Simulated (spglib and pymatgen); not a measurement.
```cif
data_Ba6Ir2La2O18Ru2
_chemical_formula_sum 'Ba6 La2 Ru2 Ir2 O18'
_space_group_name_H-M_alt 'P63mc'
_space_group_IT_number 186
_space_group_name_Hall 'P 6c -2c'
_cell_length_a 6.00476
_cell_length_b 6.00476
_cell_length_c 15.22899
_cell_angle_alpha 90.000
_cell_angle_beta 90.000
_cell_angle_gamma 120.000
loop_
_atom_site_label
_atom_site_type_symbol
_atom_site_symmetry_multiplicity
_atom_site_Wyckoff_symbol
_atom_site_fract_x
_atom_site_fract_y
_atom_site_fract_z
_atom_site_occupancy
Ba1 Ba 2 b 0.66667 0.33333 0.39420 1
Ba2 Ba 2 b 0.66667 0.33333 0.10610 1
Ba3 Ba 2 a 0.00000 0.00000 0.24970 1
La1 La 2 a 0.00000 0.00000 0.00100 1
Ru1 Ru 2 b 0.33333 0.66667 0.33370 1
Ir1 Ir 2 b 0.33333 0.66667 0.16810 1
O1 O 6 c 0.17805 0.35610 0.40530 1
O2 O 6 c 0.17795 0.35590 0.09360 1
O3 O 6 c 0.01810 0.50905 0.25020 1
```

Task: Which lines does a powder of this crystal give with Cu Kα radiation (λ = 1.54184 Å)?

Result: Simulated powder pattern, Cu Kα, λ = 1.54184 Å (kinematic, ideal powder, no thermal factors, no anomalous dispersion; the 30 strongest lines at most, above 1 %, up to 2θ = 90°):

```json
[
 {"2θ (°)": "11.62", "d (Å)": "7.614", "I/Imax (%)": "7.2", "hkl": "(0002)"},
 {"2θ (°)": "18.03", "d (Å)": "4.921", "I/Imax (%)": "14", "hkl": "(1 0 -1 1)"},
 {"2θ (°)": "20.68", "d (Å)": "4.294", "I/Imax (%)": "4.7", "hkl": "(1 0 -1 2)"},
 {"2θ (°)": "24.51", "d (Å)": "3.633", "I/Imax (%)": "21", "hkl": "(1 0 -1 3)"},
 {"2θ (°)": "29.07", "d (Å)": "3.072", "I/Imax (%)": "66", "hkl": "(1 0 -1 4)"},
 {"2θ (°)": "29.76", "d (Å)": "3.002", "I/Imax (%)": "100", "hkl": "(1 1 -2 0)"},
 {"2θ (°)": "34.11", "d (Å)": "2.628", "I/Imax (%)": "6.9", "hkl": "(1 0 -1 5)"},
 {"2θ (°)": "38.92", "d (Å)": "2.314", "I/Imax (%)": "15", "hkl": "(2 0 -2 3)"},
 {"2θ (°)": "42.08", "d (Å)": "2.147", "I/Imax (%)": "37", "hkl": "(2 0 -2 4)"},
 {"2θ (°)": "45.18", "d (Å)": "2.007", "I/Imax (%)": "19", "hkl": "(1 0 -1 7)"},
 {"2θ (°)": "45.89", "d (Å)": "1.978", "I/Imax (%)": "3.9", "hkl": "(2 0 -2 5)"},
 {"2θ (°)": "49.74", "d (Å)": "1.833", "I/Imax (%)": "6.6", "hkl": "(2 1 -3 3)"},
 {"2θ (°)": "51.09", "d (Å)": "1.788", "I/Imax (%)": "4.8", "hkl": "(1 0 -1 8)"},
 {"2θ (°)": "52.39", "d (Å)": "1.747", "I/Imax (%)": "24", "hkl": "(2 1 -3 4)"},
 {"2θ (°)": "52.81", "d (Å)": "1.733", "I/Imax (%)": "20", "hkl": "(3 0 -3 0)"},
 {"2θ (°)": "55.04", "d (Å)": "1.669", "I/Imax (%)": "16", "hkl": "(2 0 -2 7)"},
 {"2θ (°)": "55.65", "d (Å)": "1.651", "I/Imax (%)": "4.0", "hkl": "(2 1 -3 5)"},
 {"2θ (°)": "60.25", "d (Å)": "1.536", "I/Imax (%)": "4.2", "hkl": "(2 0 -2 8)"},
 {"2θ (°)": "61.80", "d (Å)": "1.501", "I/Imax (%)": "18", "hkl": "(2 2 -4 0)"},
 {"2θ (°)": "63.82", "d (Å)": "1.458", "I/Imax (%)": "15", "hkl": "(2 1 -3 7)"},
 {"2θ (°)": "68.63", "d (Å)": "1.367", "I/Imax (%)": "4.1", "hkl": "(2 1 -3 8)"},
 {"2θ (°)": "69.72", "d (Å)": "1.349", "I/Imax (%)": "11", "hkl": "(3 1 -4 4)"},
 {"2θ (°)": "70.37", "d (Å)": "1.338", "I/Imax (%)": "4.8", "hkl": "(1 0 -1 11)"},
 {"2θ (°)": "77.60", "d (Å)": "1.230", "I/Imax (%)": "5.6", "hkl": "(4 0 -4 4)"},
 {"2θ (°)": "79.78", "d (Å)": "1.202", "I/Imax (%)": "7.7", "hkl": "(3 1 -4 7)"},
 {"2θ (°)": "82.52", "d (Å)": "1.169", "I/Imax (%)": "4.7", "hkl": "(1 1 -2 12)"},
 {"2θ (°)": "85.25", "d (Å)": "1.138", "I/Imax (%)": "7.1", "hkl": "(3 2 -5 4)"},
 {"2θ (°)": "85.59", "d (Å)": "1.135", "I/Imax (%)": "11", "hkl": "(4 1 -5 0)"},
 {"2θ (°)": "85.86", "d (Å)": "1.132", "I/Imax (%)": "5.7", "hkl": "(2 1 -3 11)"},
 {"2θ (°)": "87.39", "d (Å)": "1.116", "I/Imax (%)": "4.1", "hkl": "(4 0 -4 7)"}
]
```

The structure is the DFT-relaxed one (GGA, GGA+U or r2SCAN) of Materials Project entry mp-1228246. (spglib and pymatgen; tolerance 0.01 Å.)
